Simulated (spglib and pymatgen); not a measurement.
Simulated powder pattern, Fe Kα, λ = 1.93735 Å (kinematic, ideal powder, no thermal factors, no anomalous dispersion; the 14 strongest lines at most, above 1 %, up to 2θ = 90°):

| 2θ (°) | I/Imax (%) |
|---|---|
| 24.39 | 25 |
| 35.82 | 18 |
| 40.97 | 27 |
| 43.82 | 100 |
| 44.73 | 41 |
| 44.77 | 26 |
| 45.63 | 67 |
| 49.99 | 20 |
| 53.10 | 55 |
| 54.04 | 21 |
| 56.38 | 24 |
| 63.01 | 18 |
| 81.14 | 18 |
| 89.57 | 24 |

To which candidate does the pattern belong?
A. Yb5(Ge5Ir2)2, P4/mbm (No. 127), a = b = 13.0284 Å, c = 4.3791 Å, α = β = γ = 90.00°
B. Ge3Ir2Se3, R-3, hexagonal axes (No. 148), a = b = 12.1600 Å, c = 14.9722 Å, α = β = 90.00°, γ = 120.00°
C. Tb5(Ge5Ir2)2, P4/mbm (No. 127), a = b = 12.9687 Å, c = 4.3342 Å, α = β = γ = 90.00°

C, Tb5(Ge5Ir2)2, P4/mbm (No. 127), a = b = 12.9687 Å, c = 4.3342 Å, α = β = γ = 90.00°

Other candidates: Ge3Ir2Se3, DFT-relaxed, Materials Project mp-975924; Yb5(Ge5Ir2)2, DFT-relaxed, Materials Project mp-1199005.

Structure: Materials Project mp-1200835, relaxed with DFT. (spglib and pymatgen; tolerance 0.01 Å.)
